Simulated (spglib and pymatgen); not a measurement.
# LiCa$_{3}$RuO$_{6}$ structure problem

This cell was written in a non-standard basis with a shifted origin.

```cif
data_Ca6Li2O12Ru2
_chemical_formula_sum 'Ca6 Li2 O12 Ru2'
_space_group_name_H-M_alt 'P 1'
_space_group_IT_number 1
_cell_length_a 10.83626
_cell_length_b 9.00729
_cell_length_c 9.31816
_cell_angle_alpha 121.148
_cell_angle_beta 90.000
_cell_angle_gamma 36.675
loop_
_space_group_symop_operation_xyz
  'x, y, z'
loop_
_atom_site_label
_atom_site_type_symbol
_atom_site_fract_x
_atom_site_fract_y
_atom_site_fract_z
_atom_site_occupancy
Ca1 Ca 0.50057 0.27127 0.36413 1
Ca2 Ca 0.71138 0.20506 0.00873 1
Ca3 Ca 0.00057 0.27127 0.07494 1
Ca4 Ca 0.21138 0.20506 0.36413 1
Ca5 Ca 0.78976 0.33749 0.43035 1
Ca6 Ca 0.28976 0.33749 0.07494 1
Li1 Li 0.50057 0.27127 0.71954 1
Li2 Li 0.00057 0.27127 0.71954 1
O1 O 0.16909 0.80285 0.37809 1
O2 O 0.51495 0.71534 0.37809 1
O3 O 0.83205 0.73969 0.84651 1
O4 O 0.66909 0.80285 0.59257 1
O5 O 0.98619 0.82720 0.06099 1
O6 O 0.33205 0.73969 0.06099 1
O7 O 0.91515 0.18376 0.84651 1
O8 O 0.01495 0.71534 0.50506 1
O9 O 0.08599 0.35878 0.93402 1
O10 O 0.58599 0.35878 0.59257 1
O11 O 0.48619 0.82720 0.93402 1
O12 O 0.41515 0.18376 0.50506 1
Ru1 Ru 0.75057 0.27127 0.71954 1
Ru2 Ru 0.25057 0.27127 0.71954 1
```

Problem. Determine the space group and list the independent atoms.

Solution. Trigonal, point group -3m, Pearson symbol hR22; the primitive cell holds 22 atoms. Sites, in one of the equivalent choices of origin:

Space group R-3c, hexagonal axes (No. 167); a = 9.318 Å, b = 9.318 Å, c = 10.836 Å, α = 90.00°, β = 90.00°, γ = 120.00°

```json
[
 {"atom": "Li", "site": "6a", "symmetry": "32", "x": "0.0000", "y": "0.0000", "z": "0.2500"},
 {"atom": "Ca", "site": "18e", "symmetry": ".2", "x": "0.3554", "y": "0.3554", "z": "0.2500"},
 {"atom": "Ru", "site": "6b", "symmetry": "-3.", "x": "0.0000", "y": "0.0000", "z": "0.0000"},
 {"atom": "O", "site": "36f", "symmetry": "1", "x": "0.1853", "y": "0.1561", "z": "0.1062"}
]
```

Coordinates from mp-6342 of the Materials Project (computed, not measured). Worked out with spglib and pymatgen to 0.01 Å.
